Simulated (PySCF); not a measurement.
A structure optimised at B3LYP-D3(BJ)/def2-SVP, used in a PySCF frequency run:

```
Si
O 1 1.6616
C 2 1.4091 1 124.82
H 3 1.1015 2 108.71 1 -175.37
H 3 1.1043 4 108.46 2 -121.50
H 3 1.1063 4 107.99 5 -116.99
O 1 1.6714 2 105.27 3 54.80
C 7 1.4042 1 126.25 2 -175.90
H 8 1.1019 7 109.01 1 172.36
H 8 1.1068 9 107.74 7 -121.71
H 8 1.1069 9 107.93 10 -116.01
C 1 1.8558 2 111.88 3 -62.81
H 12 1.0965 1 123.15 2 -93.13
H 12 1.0969 13 114.04 1 -176.82
C 1 1.8633 2 106.49 3 174.68
H 15 1.1013 1 110.27 2 -55.80
H 15 1.1018 16 108.10 1 -121.25
H 15 1.1020 16 108.35 17 -116.72
```
Charge 0, spin multiplicity 2.

**Question.** Write its SMILES and formula.

**Answer.** [CH2][Si](C)(OC)OC, C4H11O2Si

**Question.** What are its rotational constants (standard atomic weights)?

**Answer.** 2.4370, 1.6843, 1.4347 GHz
